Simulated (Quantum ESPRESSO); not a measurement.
**Band energies of SrGaSnH**

```
CELL_PARAMETERS angstrom
      4.42849     0.00000     0.00000
     -2.21424     3.83518     0.00000
      0.00000     0.00000     5.00123
ATOMIC_POSITIONS crystal
  H  0.66667 0.33333 0.94335
  Ga 0.66667 0.33333 0.59741
  Sr 0.00000 0.00000 0.99883
  Sn 0.33333 0.66667 0.44970
```

PBE (Quantum ESPRESSO, PseudoDojo norm-conserving, 80 Ry, no spin-orbit coupling); path ΓMKΓALHA,LM,KH; energies in eV from the valence-band maximum.

```csv
k (1/Å),point,band 15,band 16,band 17,band 18,band 19,band 20,band 21,band 22
0.00,Γ,-10.01,-4.79,-1.82,-0.68,-0.68,0.76,3.01,3.01
0.35,,-9.52,-5.19,-2.51,-1.41,-1.09,1.11,2.81,2.88
0.70,,-8.29,-6.66,-3.30,-1.58,-1.06,0.54,1.65,2.62
0.82,M,-8.02,-6.96,-3.35,-1.62,-1.01,0.50,1.55,2.64
1.06,,-7.85,-6.95,-3.43,-2.60,-0.93,0.91,1.92,2.92
1.29,K,-7.44,-7.17,-3.77,-2.92,-0.84,0.56,2.57,3.37
1.50,,-8.11,-6.58,-3.39,-2.84,-0.96,0.91,2.20,3.34
1.82,,-9.32,-5.38,-2.62,-1.73,-1.34,1.80,2.20,2.64
2.13,,-9.96,-4.81,-1.84,-0.95,-0.73,1.10,2.57,2.99
2.24,Γ,-10.01,-4.79,-1.82,-0.68,-0.68,0.76,3.01,3.01
2.55,,-9.73,-5.67,-1.09,-0.41,-0.41,1.04,2.02,2.02
2.87,A,-9.38,-6.45,-0.22,0.00,0.00,0.62,1.37,1.37
3.17,,-9.11,-6.20,-2.55,-1.02,-0.95,1.31,2.34,2.68
3.58,,-8.11,-6.33,-4.42,-1.91,-1.89,1.29,2.90,4.10
3.69,L,-7.99,-6.44,-4.45,-1.95,-1.93,1.28,2.84,4.15
3.92,,-7.79,-6.62,-4.39,-2.59,-1.75,2.27,2.42,4.14
4.16,H,-7.21,-7.19,-4.33,-3.02,-1.60,1.75,3.78,3.78
4.25,,-7.52,-6.88,-4.33,-2.96,-1.62,1.85,3.43,4.01
4.63,,-8.75,-6.02,-3.63,-1.94,-1.34,1.90,2.86,3.18
4.91,,-9.28,-6.34,-1.51,-0.72,-0.42,1.25,1.95,2.29
5.10,A,-9.38,-6.45,-0.22,0.00,0.00,0.62,1.37,1.37
5.10,L,-7.99,-6.44,-4.45,-1.95,-1.93,1.28,2.84,4.15
5.52,,-8.01,-6.85,-3.65,-1.71,-1.19,0.56,1.69,3.13
5.73,M,-8.02,-6.96,-3.35,-1.62,-1.01,0.50,1.55,2.64
5.73,K,-7.44,-7.17,-3.77,-2.92,-0.84,0.56,2.57,3.37
6.00,,-7.36,-7.18,-3.58,-3.51,-1.19,1.75,3.06,3.29
6.36,H,-7.21,-7.19,-4.33,-3.02,-1.60,1.75,3.78,3.78
```

The PBE gap is 0.48 eV; at least one edge lies off the plotted path, at a point of the SCF mesh. The smallest direct gap is 0.62 eV.

Spin-orbit splittings are left out.

Geometry relaxed with PBEsol.
